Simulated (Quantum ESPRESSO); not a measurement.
Output of a Quantum ESPRESSO run (abridged):

```
     G-vector sticks info
     --------------------
     sticks:   dense  smooth     PW     G-vecs:    dense   smooth      PW
     Sum         885     725    221                20341    14531    2469

     bravais-lattice index     =            0
     lattice parameter (alat)  =       7.5182  a.u.
     unit-cell volume          =     424.9569 (a.u.)^3
     number of atoms/cell      =            5
     number of atomic types    =            3
     number of electrons       =        40.00
     number of Kohn-Sham states=           24
     kinetic-energy cutoff     =      40.0000  Ry
     charge density cutoff     =     200.0000  Ry
     scf convergence threshold =      1.0E-09
     mixing beta               =       0.7000
     number of iterations used =            8  plain     mixing
     Exchange-correlation= SLA  PW   PSX  PSC
                           (   1   4  10   8   0   0   0)

     crystal axes: (cart. coord. in units of alat)
               a(1) = (   1.000000   0.000000   0.000000 )
               a(2) = (   0.000000   1.000000   0.000000 )
               a(3) = (   0.000000   0.000000   1.000000 )

     reciprocal axes: (cart. coord. in units 2 pi/alat)
               b(1) = (  1.000000  0.000000  0.000000 )
               b(2) = (  0.000000  1.000000  0.000000 )
               b(3) = (  0.000000  0.000000  1.000000 )

     ./k_pbesol_v1.4.uspp.F.UPF
     Pseudo is Ultrasoft + core correction, Zval =  9.0
     Using radial grid of  841 points,  6 beta functions with:
     Q(r) pseudized with  6 coefficients,  rinner =    1.500   1.500   1.500
                                                       1.500   1.500

     ./mg_pbesol_v1.4.uspp.F.UPF
     Pseudo is Ultrasoft, Zval = 10.0
     Using radial grid of  821 points,  7 beta functions with:
     Q(r) pseudized with  8 coefficients,  rinner =    1.200   1.200   1.200
                                                       1.200   1.200

     ./f_pbesol_v1.4.uspp.F.UPF
     Pseudo is Ultrasoft, Zval =  7.0
     Using radial grid of  799 points,  4 beta functions with:
     Q(r) pseudized with  8 coefficients,  rinner =    0.950   0.950   0.950

     atomic species   valence    mass     pseudopotential
     K                 9.00    39.09830     K ( 1.00)
     Mg               10.00    24.30500     Mg( 1.00)
     F                 7.00    18.99840     F ( 1.00)

     No symmetry found

   Cartesian axes

     site n.     atom                  positions (alat units)
         1        K      tau(   1) = (   0.4965170   0.5076800   0.5017240  )
         2        Mg     tau(   2) = (  -0.0018430   0.0038320  -0.0007540  )
         3        F      tau(   3) = (   0.0059760   0.4930480   0.0029100  )
         4        F      tau(   4) = (   0.5015580  -0.0026970  -0.0018110  )
         5        F      tau(   5) = (  -0.0022090  -0.0018630   0.4979310  )

     number of k points=   172  Gaussian smearing, width (Ry)=  0.0037

     Number of k-points >= 100: set verbosity='high' to print them.

     Dense  grid:    20341 G-vectors     FFT dimensions: (  36,  36,  36)

     Smooth grid:    14531 G-vectors     FFT dimensions: (  32,  32,  32)

     Initial potential from superposition of free atoms

     starting charge      39.1961, renormalised to      40.0000

     Self-consistent Calculation

     iteration #  1     ecut=    40.00 Ry     beta= 0.70
     Davidson diagonalization with overlap
     ethr =  1.00E-02,  avg # of iterations =  7.7

     Threshold (ethr) on eigenvalues was too large:
     Diagonalizing with lowered threshold

     Davidson diagonalization with overlap
     ethr =  7.52E-04,  avg # of iterations =  2.1

     total energy              =    -328.20601315 Ry
     estimated scf accuracy    <       0.28255194 Ry

     iteration #  2     ecut=    40.00 Ry     beta= 0.70
     Davidson diagonalization with overlap
     ethr =  7.06E-04,  avg # of iterations =  3.6

     total energy              =    -328.27507419 Ry
     estimated scf accuracy    <       0.16360884 Ry

     iteration #  3     ecut=    40.00 Ry     beta= 0.70
     Davidson diagonalization with overlap
     ethr =  4.09E-04,  avg # of iterations =  2.2

     total energy              =    -328.31069472 Ry
     estimated scf accuracy    <       0.00276312 Ry

   [... 4 blocks of this kind left out ...]

     iteration #  8     ecut=    40.00 Ry     beta= 0.70
     Davidson diagonalization with overlap
     ethr =  5.75E-11,  avg # of iterations =  3.2

     total energy              =    -328.31167664 Ry
     estimated scf accuracy    <          1.0E-09 Ry

     iteration #  9     ecut=    40.00 Ry     beta= 0.70
     Davidson diagonalization with overlap
     ethr =  2.52E-12,  avg # of iterations =  4.0

     End of self-consistent calculation

     Number of k-points >= 100: set verbosity='high' to print the bands.

     the Fermi energy is     6.1425 ev

!    total energy              =    -328.31167665 Ry
     estimated scf accuracy    <          6.1E-11 Ry
     smearing contrib. (-TS)   =      -0.00000000 Ry
     internal energy E=F+TS    =    -328.31167665 Ry

     The total energy is F=E-TS. E is the sum of the following terms:
     one-electron contribution =    -181.44652921 Ry
     hartree contribution      =     107.10695689 Ry
     xc contribution           =     -53.60436204 Ry
     ewald contribution        =    -200.36774227 Ry

     convergence has been achieved in   9 iterations

     Forces acting on atoms (cartesian axes, Ry/au):

     atom    1 type  1   force =     0.00108084   -0.00249697   -0.00080263
     atom    2 type  2   force =     0.00405957   -0.01195026   -0.00057568
     atom    3 type  3   force =    -0.00223226    0.01504765   -0.00178124
     atom    4 type  3   force =    -0.00357959   -0.00015003   -0.00009300
     atom    5 type  3   force =     0.00067145   -0.00045039    0.00325256

     Total force =     0.020648     Total SCF correction =     0.000002

          total   stress  (Ry/bohr**3)                   (kbar)     P=       -1.54
  -0.00001528   0.00000153  -0.00000014           -2.25        0.23       -0.02
   0.00000153  -0.00000005   0.00000084            0.23       -0.01        0.12
  -0.00000014   0.00000084  -0.00001613           -0.02        0.12       -2.37

   JOB DONE.
```

### Question
Reconstruct the input of this run.

### Answer
Other spellings and defaults could give the same log, and not every line can be read from it. The input that was run (DFT, PBEsol, plane waves, GBRV 1.5 ultrasoft (PBESOL) pseudopotentials):

```fortran
&control
   calculation = 'scf',
   outdir = './out',
   pseudo_dir = './',
   tprnfor = .true.,
   tstress = .true.,
/
&system
   ibrav = 0,
   nat = 5,
   ntyp = 3,
   ecutwfc = 40,
   ecutrho = 200,
   occupations = 'smearing',
   smearing = 'gaussian',
   degauss = 0.0036749,
/
&electrons
   conv_thr = 1.0d-9,
/
ATOMIC_SPECIES
K     39.0983  k_pbesol_v1.4.uspp.F.UPF
Mg    24.3050  mg_pbesol_v1.4.uspp.F.UPF
F     18.9984  f_pbesol_v1.4.uspp.F.UPF
CELL_PARAMETERS angstrom
   3.978470000     0.000000000     0.000000000
   0.000000000     3.978470000     0.000000000
   0.000000000     0.000000000     3.978470000
ATOMIC_POSITIONS angstrom
K     1.975377989    2.019789650    1.996093882
Mg   -0.007332320    0.015245497   -0.002999766
F     0.023775337    1.961576677    0.011577348
F     1.995433456   -0.010729934   -0.007205009
F    -0.008788440   -0.007411890    1.981003546
K_POINTS automatic
7 7 7  0 0 0
```

The starting cell comes from a database of computed structures (which also holds hypothetical and non-ambient phases and stackings), without a prior relaxation at this level. Its atoms were displaced at random from the sites of space group no. 221.
